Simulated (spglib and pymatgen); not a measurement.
```cif
data_Ga2In6Te8
_chemical_formula_sum 'In6 Ga2 Te8'
_space_group_name_H-M_alt 'I-42m'
_space_group_IT_number 121
_space_group_name_Hall 'I -4 2'
_cell_length_a 8.61394
_cell_length_b 8.61394
_cell_length_c 7.02009
_cell_angle_alpha 90.000
_cell_angle_beta 90.000
_cell_angle_gamma 90.000
loop_
_atom_site_label
_atom_site_type_symbol
_atom_site_symmetry_multiplicity
_atom_site_Wyckoff_symbol
_atom_site_fract_x
_atom_site_fract_y
_atom_site_fract_z
_atom_site_occupancy
In1 In 4 c 0.00000 0.50000 0.00000 1
In2 In 2 b 0.00000 0.00000 0.50000 1
Ga1 Ga 2 a 0.00000 0.00000 0.00000 1
Te1 Te 8 i 0.17580 0.17580 0.23290 1
```

Q: Decompose the zone-centre vibrations into irreducible representations and say which are IR or Raman active.

A: Point group -42m, 8 atoms in the primitive cell, 24 modes. Γ = 2A1 + 2A2 + B1 + 5B2 + 7E. Acoustic: B2 + E. IR active: 4B2 + 6E. Raman active: 2A1 + B1 + 4B2 + 6E. Silent: 2A2. (Labels as in phonopy's character tables, standard setting.)

The structure is the DFT-relaxed one (GGA, GGA+U or r2SCAN) of Materials Project entry mp-1223857. By spglib and pymatgen, symprec 0.01 Å.
